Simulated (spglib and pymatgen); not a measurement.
Zr$_{5}$FeSb$_{3}$ structure problem

Zr₅FeSb₃: hexagonal, a = 8.6735 Å, b = 8.6735 Å, c = 5.7990 Å, α = 90.00°, β = 90.00°, γ = 120.00°.

Task: Compute d for (0 3 -1) and (-1 3 -2) and their interplanar angle.

Result: d(0 3 -1) = 2.299 Å, d(-1 3 -2) = 2.029 Å, angle between normals 26.2°; both lie in the zone [-3 1 3].

Task: Compute d for (2 -2 3) and (332) and their interplanar angle.

Result: d(2 -2 3) = 1.719 Å, d(332) = 1.294 Å, angle between normals 66.6°; both lie in the zone [-13 5 12].

Task: Give the spacings of the planes (023) and (0 1 -1) and the angle between them.

Result: d(023) = 1.719 Å, d(0 1 -1) = 4.590 Å, angle between normals 115.1°; both lie in the zone [-1 0 0].

Structure: Materials Project mp-1189764, relaxed with DFT. Analysis: spglib and pymatgen, 0.01 Å.
